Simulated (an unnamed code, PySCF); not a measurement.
Bond stretch in GaH, singlet.

Methods: NEVPT2 = unnamed code with SC NEVPT2 on CASSCF(4,5)/cc-pVTZ, cores with 3d frozen; UHF/cc-pVTZ (unnamed code); UMP2 = MP2 on UHF/cc-pVTZ, cores with 3d frozen (unnamed code); UCCSD = CCSD on UHF/cc-pVTZ, cores with 3d frozen (unnamed code); UHF/3-21G = unrestricted Hartree-Fock/3-21G (PySCF 2.14.0).

Energies are in kJ/mol, each relative to the lowest point of its own curve near equilibrium.

```tsv
R / Å	NEVPT2	UHF	UMP2	UCCSD	UHF/3-21G
1.27	149.6	142.9	156.8	149.0	134.6
1.34	92.5	87.0	98.1	91.9	83.8
1.44	40.4	36.5	43.2	39.7	36.9
1.50	21.3	18.4	22.5	20.8	19.6
1.57	7.7	5.9	6.7	7.3	7.0
1.64	…	0.5	…	1.0	1.0
1.68	0.0	0.0	0.0	0.0	0.0
1.75	…	2.6	2.3	1.7	1.7
1.79	…	5.7	5.2	4.3	4.3
1.82	5.9	8.7	8.1	6.8	7.0
1.92	16.6	21.7	20.7	18.4	19.3
2.09	41.6	51.1	49.5	45.1	48.9
2.27	72.2	86.9	84.6	77.6	86.2
2.54	118.4	135.3	…	128.6	135.2
2.73	148.4	156.6	…	162.5	156.6
3.00	185.3	175.4	227.6	204.2	175.4
3.37	223.0	188.5	249.6	245.5	188.8
3.65	241.9	193.4	257.6	263.6	193.8
4.19	260.5	197.3	264.1	277.1	198.2
4.60	—	198.3	265.8	279.9	199.5
5.04	—	198.7	266.5	280.9	200.1
5.91	—	198.9	266.9	281.4	200.6
6.68	—	199.0	267.0	281.5	200.6
```

Question: Some entries are withheld; supply them.

Answer: 
- 1.64, NEVPT2: 1.2
- 1.64, UMP2: 0.7
- 1.75, NEVPT2: 1.3
- 1.79, NEVPT2: 3.5
- 2.54, UMP2: 158.4
- 2.73, UMP2: 195.6

A dash means that the run gave no value there, or that the column was ended at a point which the program doubted or which failed a test of continuity chosen for this set; such a test can also cut sound points.

The unrestricted determinant behind UHF, UMP2, UCCSD is spin-contaminated at 1.27 to 1.50, 2.54 to 6.68 Å (<S²> up to 1.0, against 0.00 for a pure singlet). The unrestricted determinant behind UHF/3-21G is spin-contaminated at 1.27 to 1.34, 2.54 to 6.68 Å (<S²> up to 1.0, against 0.00 for a pure singlet).
